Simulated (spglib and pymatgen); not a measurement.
**Co3H2Se3O10 structure problem**

Space group P-1 (No. 2); a = 8.2307 Å, b = 8.3527 Å, c = 8.6799 Å, α = 69.01°, β = 63.10°, γ = 67.56°

```json
[
 {"atom": "Co", "site": "1a", "symmetry": "-1", "x": "0.0000", "y": "0.0000", "z": "0.0000"},
 {"atom": "Co", "site": "1h", "symmetry": "-1", "x": "0.5000", "y": "0.5000", "z": "0.5000"},
 {"atom": "Co", "site": "2i", "symmetry": "1", "x": "0.6541", "y": "0.0346", "z": "0.8010"},
 {"atom": "Co", "site": "2i", "symmetry": "1", "x": "0.2834", "y": "0.1432", "z": "0.6088"},
 {"atom": "H", "site": "2i", "symmetry": "1", "x": "0.9674", "y": "0.1263", "z": "0.3056"},
 {"atom": "H", "site": "2i", "symmetry": "1", "x": "0.0584", "y": "0.1872", "z": "0.4006"},
 {"atom": "Se", "site": "2i", "symmetry": "1", "x": "0.5700", "y": "0.2331", "z": "0.2395"},
 {"atom": "Se", "site": "2i", "symmetry": "1", "x": "0.2050", "y": "0.3309", "z": "0.9314"},
 {"atom": "Se", "site": "2i", "symmetry": "1", "x": "0.1719", "y": "0.6744", "z": "0.2999"},
 {"atom": "O", "site": "2i", "symmetry": "1", "x": "0.3058", "y": "0.7160", "z": "0.3813"},
 {"atom": "O", "site": "2i", "symmetry": "1", "x": "0.4525", "y": "0.3051", "z": "0.4380"},
 {"atom": "O", "site": "2i", "symmetry": "1", "x": "0.7918", "y": "0.1015", "z": "0.2445"},
 {"atom": "O", "site": "2i", "symmetry": "1", "x": "0.4672", "y": "0.0543", "z": "0.3262"},
 {"atom": "O", "site": "2i", "symmetry": "1", "x": "0.0531", "y": "0.2677", "z": "0.5442"},
 {"atom": "O", "site": "2i", "symmetry": "1", "x": "0.7062", "y": "0.5161", "z": "0.2508"},
 {"atom": "O", "site": "2i", "symmetry": "1", "x": "0.5971", "y": "0.8291", "z": "0.0300"},
 {"atom": "O", "site": "2i", "symmetry": "1", "x": "0.1322", "y": "0.2149", "z": "0.8508"},
 {"atom": "O", "site": "2i", "symmetry": "1", "x": "0.1908", "y": "0.8609", "z": "0.1220"},
 {"atom": "O", "site": "2i", "symmetry": "1", "x": "0.0866", "y": "0.1298", "z": "0.3040"}
]
```

Task: Compute the powder pattern for Fe Kα radiation (λ = 1.93735 Å).

Result: Simulated powder pattern, Fe Kα, λ = 1.93735 Å (kinematic, ideal powder, no thermal factors, no anomalous dispersion; the 30 strongest lines at most, above 1 %, up to 2θ = 90°):

```json
[
 {"2θ (°)": "14.80", "d (Å)": "7.522", "I/Imax (%)": "38", "hkl": "(010)"},
 {"2θ (°)": "15.73", "d (Å)": "7.080", "I/Imax (%)": "22", "hkl": "(100)"},
 {"2θ (°)": "17.20", "d (Å)": "6.478", "I/Imax (%)": "23", "hkl": "(101)"},
 {"2θ (°)": "18.43", "d (Å)": "6.050", "I/Imax (%)": "55", "hkl": "(011)"},
 {"2θ (°)": "26.20", "d (Å)": "4.273", "I/Imax (%)": "55", "hkl": "(112)"},
 {"2θ (°)": "27.18", "d (Å)": "4.123", "I/Imax (%)": "17", "hkl": "(121)"},
 {"2θ (°)": "27.30", "d (Å)": "4.105", "I/Imax (%)": "14", "hkl": "(1 -1 1)"},
 {"2θ (°)": "28.11", "d (Å)": "3.988", "I/Imax (%)": "16", "hkl": "(102)"},
 {"2θ (°)": "29.03", "d (Å)": "3.865", "I/Imax (%)": "28", "hkl": "(1 1 -1)"},
 {"2θ (°)": "29.69", "d (Å)": "3.780", "I/Imax (%)": "13", "hkl": "(201)"},
 {"2θ (°)": "29.85", "d (Å)": "3.761", "I/Imax (%)": "14", "hkl": "(020)"},
 {"2θ (°)": "29.89", "d (Å)": "3.756", "I/Imax (%)": "30", "hkl": "(-1 1 1)"},
 {"2θ (°)": "32.84", "d (Å)": "3.427", "I/Imax (%)": "31", "hkl": "(221)"},
 {"2θ (°)": "34.67", "d (Å)": "3.251", "I/Imax (%)": "84", "hkl": "(222)"},
 {"2θ (°)": "34.80", "d (Å)": "3.239", "I/Imax (%)": "21", "hkl": "(202)"},
 {"2θ (°)": "38.42", "d (Å)": "2.944", "I/Imax (%)": "96", "hkl": "(2 -1 1)"},
 {"2θ (°)": "38.87", "d (Å)": "2.911", "I/Imax (%)": "54", "hkl": "(1 2 -1)"},
 {"2θ (°)": "40.78", "d (Å)": "2.780", "I/Imax (%)": "100", "hkl": "(-1 1 2)+(131)"},
 {"2θ (°)": "40.98", "d (Å)": "2.767", "I/Imax (%)": "13", "hkl": "(2 1 -1)"},
 {"2θ (°)": "42.03", "d (Å)": "2.701", "I/Imax (%)": "25", "hkl": "(103)"},
 {"2θ (°)": "43.23", "d (Å)": "2.630", "I/Imax (%)": "20", "hkl": "(132)"},
 {"2θ (°)": "44.39", "d (Å)": "2.564", "I/Imax (%)": "17", "hkl": "(013)"},
 {"2θ (°)": "44.51", "d (Å)": "2.558", "I/Imax (%)": "14", "hkl": "(031)"},
 {"2θ (°)": "46.71", "d (Å)": "2.443", "I/Imax (%)": "22", "hkl": "(310)"},
 {"2θ (°)": "51.94", "d (Å)": "2.212", "I/Imax (%)": "28", "hkl": "(1 3 -1)"},
 {"2θ (°)": "60.10", "d (Å)": "1.934", "I/Imax (%)": "17", "hkl": "(413)+(014)"},
 {"2θ (°)": "62.66", "d (Å)": "1.863", "I/Imax (%)": "14", "hkl": "(341)"},
 {"2θ (°)": "69.00", "d (Å)": "1.710", "I/Imax (%)": "16", "hkl": "(2 1 -3)+(-1 4 1)"},
 {"2θ (°)": "70.22", "d (Å)": "1.684", "I/Imax (%)": "24", "hkl": "(-3 2 1)"},
 {"2θ (°)": "80.82", "d (Å)": "1.494", "I/Imax (%)": "12", "hkl": "(501)+(4 -2 1)"}
]
```

Coordinates from mp-505097 of the Materials Project (computed, not measured). (spglib and pymatgen; tolerance 0.01 Å.)
